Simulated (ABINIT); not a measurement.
Several settings converged on ZrB₂ (P6mm, 3 atoms in the cell)

```
ZrB2
1.0
    1.59292    -2.75903     0.00000
    1.59292     2.75903     0.00000
    0.00000     0.00000     3.54765
Zr B
1 2
Cartesian
  0.00000   0.00000   0.05000
  1.59292   0.91968   1.77382
  1.59292  -0.91968   1.77382
```

Base method: PBE, norm-conserving pseudopotentials (PseudoDojo nc-sr-05 PBE standard) (plane waves; ABINIT).

Base settings: pseudos = [Zr.upf, B.upf]; ecut = 1034 eV; occopt = 3; tsmear = 0.00367493 Ha; ngkpt = 6 6 4; nshiftk = 1; shiftk = 0 0 0; potentials = PseudoDojo nc-sr-05 PBE standard; nband = 14; kptopt = 1.

The count of work is k-points × plane waves × bands × iterations; it is no time. Core times come from one kind of shared machine, to one figure; runs under 30 s give none.

**Shifted k-point meshes**

In this ladder: shiftk = 0.5 0.5 0.5.

| ngkpt | free energy less the last step's (meV/atom) | pressure (GPa) | largest difference of a force vector from the last step's (eV/Å) | count of work / last | core time / last (rough) |
|---|---|---|---|---|---|
| 2 2 2 | -103.14 | -2.49 | 0.077 | 0.016 | – |
| 3 3 3 | 27.85 | -1.73 | 0.029 | 0.066 | – |
| 5 5 4 | -7.89 | -2.44 | 0.010 | 0.15 | 0.2 |
| 7 7 5 | 0.74 | -2.27 | 0.004 | 0.40 | 0.4 |
| 10 10 8 | 0.00 | -2.31 | 0.000 | 1.0 | 1 |

Coarsest ngkpt that holds the pressure within 0.5 GPa of the last step, with all finer ones: 5 5 4, at 0.15 of the last step's count of work and about 0.2 of the last step's time; the step before is off by 0.59 GPa.

Coarsest ngkpt that holds the forces within 0.02 eV/Å of the last step, with all finer ones: 5 5 4, at 0.15 of the last step's count of work and about 0.2 of the last step's time; the step before is off by 0.029 eV/Å.

Coarsest ngkpt that holds the free energy within 5 meV/atom of the last step, with all finer ones: 7 7 5, at 0.40 of the last step's count of work and about 0.4 of the last step's time; the step before is off by 7.9 meV/atom.

**The k-point mesh at a smearing width of 0.05 eV**

In this ladder: tsmear = 0.00183747 Ha.

The second cell is the first with its lattice scaled by 0.98.

| ngkpt | free energy less the last step's (meV/atom) | energy of the compressed cell less the first (meV/atom) | pressure (GPa) | largest difference of a force vector from the last step's (eV/Å) | count of work / last | core time / last (rough) |
|---|---|---|---|---|---|---|
| 4 4 3 | 15.77 | 20.68 | -2.12 | 0.027 | 0.038 | – |
| 6 6 5 | 14.89 | 20.45 | -2.15 | 0.049 | 0.100 | 0.1 |
| 9 9 7 | 3.44 | 19.96 | -2.27 | 0.000 | 0.23 | 0.3 |
| 11 11 8 | -0.57 | 19.65 | -2.35 | 0.008 | 0.38 | 0.4 |
| 16 16 12 | 0.00 | 19.69 | -2.34 | 0.000 | 1.0 | 1 |

Coarsest ngkpt that holds the forces within 0.02 eV/Å of the last step, with all finer ones: 9 9 7, at 0.23 of the last step's count of work and about 0.3 of the last step's time; the step before is off by 0.049 eV/Å.

Coarsest ngkpt that holds the pressure within 0.1 GPa of the last step, with all finer ones: 9 9 7, at 0.23 of the last step's count of work and about 0.3 of the last step's time; the step before is off by 0.19 GPa.

Coarsest ngkpt that holds the free energy within 2 meV/atom of the last step, with all finer ones: 11 11 8, at 0.38 of the last step's count of work and about 0.4 of the last step's time; the step before is off by 3.4 meV/atom.

The energy difference between the two cells stays within 1 meV/atom of the last step's from 4 4 3 on, the total only from 11 11 8 on: much of the error is common to both cells and cancels.

Two neighbours can agree and both be off: 4 4 3 and 6 6 5 differ by 0.89 meV/atom in the free energy, yet lie about 15 meV/atom from the last step.

On the base run: the starting cell has typed, rounded lattice constants, without a prior relaxation at this level. Its lattice was rescaled by up to half a per cent. One atom was moved a little off its site on purpose. Without a gap this mesh is coarse (it stands for a supercell whose shortest vector is 14 Å).
